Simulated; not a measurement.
Consider the energy of the reaction as written. Reaction: S (Fddd) + Mo (bcc) + 1/2 H2 (gas) → cell A. The sign is products less reactants.

Cell A: a sheet of composition MoHS, 3 atoms, hexagonal cell of 2.98 Å (7.7 Å²), symmetry P3m1 within 0.02 Å, 2.7 Å thick under 16 Å of vacuum, in-plane vectors relaxed; planes from bottom to top: H | Mo | S, its two faces unlike (dipole correction applied); a model cell; partly filled levels (a metallic host or states in the gap) with PBE; spin state with PBE: no moments, k-point mesh 18×18×1.
```
MoHS
1.0
    2.97884     0.00000     0.00000
   -1.48942     2.57975     0.00000
    0.00000     0.00000    18.53000
H Mo S
1 1 1
Cartesian
  1.48942   0.85992   7.92165
  0.00000   0.00000   8.97578
  1.48942   0.85992  10.58257
```

Reference: S (Fddd), 32 atoms in the cell, k-point mesh 4×4×4 on the run's own vectors. Conventional cell: a = 10.321 Å, b = 12.692 Å, c = 24.375 Å, α = β = γ = 90.00°.

Reference: Mo (bcc, Im-3m), 1 atom in the cell; spin state with PBE: run without spin, k-point mesh 26×26×26 on the run's own vectors. Conventional cell: a = 3.131 Å, b = 3.131 Å, c = 3.131 Å, α = 90.00°, β = 90.00°, γ = 90.00°.

Reference: an isolated H2 molecule (singlet) in a box of 11 × 11 × 13 Å.

Plane-wave PAW calculations with the program, its default PAW set, cutoff 420 eV, 500 eV for r2SCAN. The structures are at rest with PBE+D3(BJ); other levels are single points on them. Neutral cells; Fermi-Dirac smearing of at most 0.10 eV in the solids, energies taken to zero width. The lattices are those relaxed with PBE+D3(BJ), so at other levels the solids can be strained, which adds to the spread. Larger cells are relaxed from a start prepared with the learned potential CHGNet, on a coarser mesh till forces fall under 0.03 eV/Å, which some starts already meet. A dispersion term (D3(BJ), or D4 for r2SCAN) was computed beside these levels and is taken off wherever the name lacks it. The PAW files were made for PBE and serve at the other functionals too. Space groups of crystals are read within 0.01 Å. No zero-point or thermal terms. The structures are the rest points that the relaxations reached, not proven lowest. The d electrons get no Hubbard U. Cell A has symmetry P3m1 within 0.02 Å and got no random move, so less symmetric positions, which may lie lower, weren't tried.

### Question
Give the value at the level r2SCAN.

### Answer
-0.41 eV, for S (Fddd) + Mo (bcc) + 1/2 H2 (gas) → cell A.

### Question
How does the value move with the functional?

### Answer
```csv
Functional,value (eV),less r2SCAN
PBE,-0.42,-0.01
PBE+D3(BJ),-0.13,0.28
r2SCAN+D4,-0.34,0.07
```

The levels shown span 0.29 eV, from PBE (-0.42) to PBE+D3(BJ) (-0.13).
